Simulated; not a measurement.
Subject: the energy of configuration A over configuration B. The value is E(A) − E(B).

Cell A: a sheet of composition Ta2N built on TaN (rock salt, Fm-3m) (111), with 2 atoms on that crystal's sites, 3 atoms, hexagonal cell of 3.12 Å (8.4 Å²), symmetry P-6m2, 2.8 Å thick under 16 Å of vacuum, in-plane vectors held at the crystal's; planes from bottom to top: Ta | N | Ta; partly filled levels (a metallic host or states in the gap) with PBE; spin state with PBE: net moment 0.4 μB a cell, k-point mesh 11×11×1.
```xyz
3
Lattice="3.1235 0.0000 0.0000 -1.5617 2.7050 0.0000 0.0000 0.0000 18.5503" Properties=species:S:1:pos:R:3 pbc="T T T"
Ta     0.0000     1.8033    10.6759
N      0.0000     0.0000     9.2751
Ta     0.0000     1.8033     7.8744
```

Cell B: a sheet of composition Ta2N laid out as a (111) plane of TaN (rock salt, Fm-3m), 3 atoms, hexagonal cell of 3.12 Å (8.4 Å²), symmetry P-3m1, 2.3 Å thick under 16 Å of vacuum, in-plane vectors held at the crystal's; planes from bottom to top: Ta | N | Ta; all atoms within 0.5 Å of the crystal's sites, so no reconstruction; a model cell; partly filled levels (a metallic host or states in the gap) with PBE; spin state with PBE: no moments, k-point mesh 11×11×1.
```xyz
3
Lattice="3.1235 0.0000 0.0000 -1.5617 2.7050 0.0000 0.0000 0.0000 18.5503" Properties=species:S:1:pos:R:3 pbc="T T T"
Ta     0.0000     1.8033    10.4303
N      0.0000     0.0000     9.2751
Ta     1.5617     0.9017     8.1200
```

Plane-wave PAW calculations with the program, its default PAW set, cutoff 420 eV. The structures are at rest with PBE, within the held lattices. Neutral cells; Fermi-Dirac smearing of at most 0.05 eV in the solids, energies taken to zero width. A dispersion term (D3(BJ), or D4 for r2SCAN) was computed beside these levels and is taken off wherever the name lacks it. Static lattices, no vibrational contributions. The runs are scalar-relativistic, without spin-orbit coupling. Spin states are those reached from the starting moments, not proven ground states. Cell A has symmetry P-6m2 and got no random move, so less symmetric positions, which may lie lower, weren't tried. Cell B has symmetry P-3m1 and got no random move, so less symmetric positions, which may lie lower, weren't tried.

### Question
Give the value at the level PBE.

### Answer
0.77 eV for A less B, so B lies lower.
